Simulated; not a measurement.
A run for the program: R-wB97X-V/def2-TZVPP on C2H6GeO (SMILES C[O][Ge][CH3]).

Input for the program:
```yaml
crystal:
  periodic: [false, false, false]
  atoms:
    - {symbol: C, position_ang: [1.54588566, 0.25965448, -0.01958070]}
    - {symbol: O, position_ang: [1.17696378, -0.56743968, 1.06682970]}
    - {symbol: Ge, position_ang: [-0.44245291, -1.08170700, 1.65189464]}
    - {symbol: C, position_ang: [-1.64178721, -0.14523837, 0.31914131]}
    - {symbol: H, position_ang: [2.15659275, -0.31569408, -0.72063952]}
    - {symbol: H, position_ang: [2.14666227, 1.09394956, 0.35214074]}
    - {symbol: H, position_ang: [0.68446564, 0.66272260, -0.55749209]}
    - {symbol: H, position_ang: [-1.50812688, 0.93977985, 0.35632064]}
    - {symbol: H, position_ang: [-2.68400012, -0.37231836, 0.55001594]}
    - {symbol: H, position_ang: [-1.43420298, -0.47370900, -0.70329634]}
basis:
  gaussian:
    orbitals: def2-TZVPP
hamiltonian:
  xc: {name: wB97X-V}
scf: {lower_state_search: off}
```

Task: Predict the final total energy.

Result: -2231.8673 hartree.

Task: How many basis functions does it have, and what does it roughly cost on one machine?

Result: 225 functions; about 7 core-seconds (a rough figure).
